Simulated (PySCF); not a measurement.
Gas-phase reaction: BH2F + F2O ⇌ BF3.H2O

Computed with PySCF (xtb for GFN2) and rigid-rotor harmonic-oscillator thermochemistry at 1 bar. † marks an energy on the PBE0/def2-TZVP geometry and frequencies; other levels use their own. CCSD(T) freezes the core. All species are closed-shell singlets. Adducts (BF3.H2O) have no counterpoise correction, and HF, PBE, BLYP, B3LYP and PBE0 lack dispersion. BH2F, BF3.H2O: computed as isolated molecules; such fragments, hydroxides, amides, oligomers or adducts are transient or little studied in the gas. CCSD(T) isn't extrapolated to the basis-set limit.

```
level                ΔH°(298 K), kJ
-------------------  --------------
BLYP/def2-TZVP†               -1007
CCSD(T)/def2-SVP†               [?]
CCSD(T)/def2-TZVPP†           -1120
GFN2-xTB                       -854
HF/def2-TZVP†                 -1167
M06-2X/def2-TZVP†             -1144
PBE/def2-TZVP†                -1031
PBE0/def2-SVP†                  [?]
r2SCAN/def2-TZVP†               [?]
ωB97X-V/def2-TZVP†              [?]
```

Problem. Complete the blanks.

Solution. 
- CCSD(T)/def2-SVP†, ΔH°(298 K), kJ: -1135
- PBE0/def2-SVP†, ΔH°(298 K), kJ: -1130
- r2SCAN/def2-TZVP†, ΔH°(298 K), kJ: -1090
- ωB97X-V/def2-TZVP†, ΔH°(298 K), kJ: -1084
